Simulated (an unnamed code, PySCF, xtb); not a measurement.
Gas-phase reaction in SMILES: C[Si](N)(N)N + 3 [SiH4] (SiH4) → C[SiH3] [methylsilane] + 3 N[SiH3]
Structures are relaxed separately at B3LYP-D3(BJ)/def2-TZVP in the unnamed code, one conformer each, not searched for the lowest. Frequencies are from the unnamed code or PySCF.

Property: bond separation energy (enthalpy at 298 K, with B3LYP-D3(BJ) rigid-rotor harmonic-oscillator terms), in kcal/mol. Cores are frozen in the correlated levels unless marked. No spin-orbit coupling. No relativistic terms. CBS marks a two-point X^-3 extrapolation of the correlation energy; Hartree-Fock from the larger set. [CCSD(T)-MP2]/basis is that difference in the basis named.

```json
[
 {"level": "GFN2-xTB", "program": "xtb", "bond separation energy (kcal/mol)": "-4.3", "minus last row": "-19.4"},
 {"level": "B3LYP-D3(BJ)/def2-TZVPD", "program": "unnamed code + dftd3", "bond separation energy (kcal/mol)": "14.5", "minus last row": "-0.6"},
 {"level": "B3LYP-D4/def2-TZVPD", "program": "unnamed code + dftd4", "bond separation energy (kcal/mol)": "15.3", "minus last row": "0.2"},
 {"level": "PBE0/STO-3G", "program": "unnamed code", "bond separation energy (kcal/mol)": "16.6", "minus last row": "1.5"},
 {"level": "PBE0/6-31G*", "program": "unnamed code", "bond separation energy (kcal/mol)": "15.0", "minus last row": "-0.1"},
 {"level": "PBE0/def2-SVP", "program": "unnamed code", "bond separation energy (kcal/mol)": "13.9", "minus last row": "-1.2"},
 {"level": "LC-wPBE-D3(BJ)/def2-TZVPD", "program": "unnamed code + dftd3", "bond separation energy (kcal/mol)": "14.8", "minus last row": "-0.3"},
 {"level": "wB97X-V/def2-TZVPD", "program": "unnamed code", "bond separation energy (kcal/mol)": "14.6", "minus last row": "-0.5"},
 {"level": "B2GP-PLYP-D4/def2-TZVPD", "program": "unnamed code + dftd4", "bond separation energy (kcal/mol)": "14.9", "minus last row": "-0.2"},
 {"level": "RPA@PBE/cc-pV(T+d)Z", "program": "unnamed code", "bond separation energy (kcal/mol)": "14.7", "minus last row": "-0.4"},
 {"level": "MP2/6-31G", "program": "unnamed code", "bond separation energy (kcal/mol)": "22.1", "minus last row": "7.0"},
 {"level": "MP2/aug-cc-pV(D+d)Z", "program": "unnamed code", "bond separation energy (kcal/mol)": "18.1", "minus last row": "3.0"},
 {"level": "MP2/cc-pV(T+d)Z", "program": "unnamed code", "bond separation energy (kcal/mol)": "14.9", "minus last row": "-0.2"},
 {"level": "RI-MP2/cc-pV(T+d)Z", "program": "unnamed code", "bond separation energy (kcal/mol)": "14.9", "minus last row": "-0.2"},
 {"level": "SCS-MP2/STO-3G", "program": "unnamed code", "bond separation energy (kcal/mol)": "15.9", "minus last row": "0.8"},
 {"level": "SCS-MP2/aug-cc-pV(D+d)Z", "program": "unnamed code", "bond separation energy (kcal/mol)": "17.0", "minus last row": "1.9"},
 {"level": "SCS-MP2/cc-pV(T+d)Z", "program": "unnamed code", "bond separation energy (kcal/mol)": "13.8", "minus last row": "-1.3"},
 {"level": "CCSD/6-31G", "program": "unnamed code", "bond separation energy (kcal/mol)": "23.5", "minus last row": "8.4"},
 {"level": "CCSD/cc-pV(D+d)Z", "program": "unnamed code", "bond separation energy (kcal/mol)": "14.8", "minus last row": "-0.3"},
 {"level": "CCSD(T)/cc-pVTZ", "program": "unnamed code", "bond separation energy (kcal/mol)": "15.6", "minus last row": "0.5"},
 {"level": "RI-MP2/CBS(cc-pV(T+d)Z,cc-pV(Q+d)Z)+[CCSD(T)-MP2]/cc-pV(T+d)Z", "program": "unnamed code", "bond separation energy (kcal/mol)": "15.1", "minus last row": "0.0"}
]
```
